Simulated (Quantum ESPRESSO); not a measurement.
Quick settings and what they miss: In₂CuSe₃Br (P1, 7 atoms in the cell)

Self-consistent single point.

```
In2CuSe3Br
1.0
    5.84103     0.00000     0.00000
   -0.02830     5.90057     0.00000
   -2.85527    -2.94696     5.92155
In Cu Se Br
2 1 3 1
Direct
  0.26271   0.74903   0.47265
  0.97215   0.02282   0.01622
  0.53577   0.47511   0.02341
  0.83545   0.87130   0.25503
  0.40102   0.35670   0.24970
  0.61604   0.15287   0.73340
  0.12686   0.62217   0.74957
```

Computed with PBEsol, PSlibrary PAW (PBE) pseudopotentials (plane waves; Quantum ESPRESSO).

Base settings: ecutwfc = 55 Ry; ecutrho = 330 Ry; occupations = smearing; smearing = gaussian; degauss = 0.00147 Ry; input_dft = pbesol; K_POINTS = automatic 3 3 3 0 0 0; conv_thr = 1e-09 Ry; mixing_beta = 0.7.

Tight run (finer mesh or higher cutoff; not a proven limit): ecutwfc: 55 Ry → 77 Ry; ecutrho: 330 Ry → 462 Ry; conv_thr: 1e-09 Ry → 7.3e-11 Ry; K_POINTS: automatic 3 3 3 0 0 0 → automatic 5 5 5 0 0 0. It gave top of the valence band (on the code's own zero) 4.80 eV; gap on the k-point mesh 0.45 eV; pressure -2.22 GPa; largest force (vector length) 0.373 eV/Å.

Quick runs, as changes from the base:
- A: the base itself
- B: ecutwfc: 55 Ry → 33 Ry; ecutrho: 330 Ry → 198 Ry; smearing: gaussian → marzari-vanderbilt; degauss: 0.00147 Ry → 0.019992 Ry; K_POINTS: automatic 3 3 3 0 0 0 → automatic 1 1 1 0 0 0
- C: ecutwfc: 55 Ry → 28 Ry; ecutrho: 330 Ry → 168 Ry; degauss: 0.00147 Ry → 0.036749 Ry; conv_thr: 1e-09 Ry → 7.3e-06 Ry; K_POINTS: automatic 3 3 3 0 0 0 → automatic 4 4 4 0 0 0
- D: ecutwfc: 55 Ry → 38 Ry; ecutrho: 330 Ry → 228 Ry; input_dft: pbesol → default; K_POINTS: automatic 3 3 3 0 0 0 → automatic 4 4 4 0 0 0; potentials: PSlibrary PAW (LDA) [LDA (PZ)]

Energies are extrapolated to zero smearing width, which holds to low order in the width alone (under cold and Methfessel-Paxton smearing the free energy itself is taken).

Dashes: gap of B, left out as unsure on this mesh or at this smearing; pressure of C, not trusted under this conv_thr with d or f elements; gap of C, no gap found; energy of D, another energy zero.

Gaps are read on each run's own mesh, which may miss the band edges.

† marks runs with another functional, U, potentials or spin treatment: their distance from the tight run is not a convergence error alone.

The count of work is k-points × plane waves × bands × iterations; it is no time. Core times come from one kind of shared machine and are given to one figure; runs under 30 s give none.

The starting cell comes from a database of computed structures (which also holds hypothetical and non-ambient phases and stackings), without a prior relaxation at this level. Its atoms were displaced at random from the sites of space group no. 1.

```tsv
run	energy less tight (meV/atom)	pressure less tight (GPa)	largest miss in a force vector (eV/Å)	gap on the mesh less tight (eV)	count of work / tight	core time / tight (rough)
A	13.0	-0.34	0.012	-0.002	0.12	0.1
B	386.6	-5.93	0.412	–	0.0039	0.03
C	1096.9	–	0.037	–	0.059	0.06
D†	–	-2.30	0.137	-0.068	0.17	0.2
```

Among the runs at the tight run's level, the energy misses run from 13.0 to 1096.9 meV/atom.

Left out of this page: 2 runs of the series outside the window shown, repeating another row's setting, or not comparable.
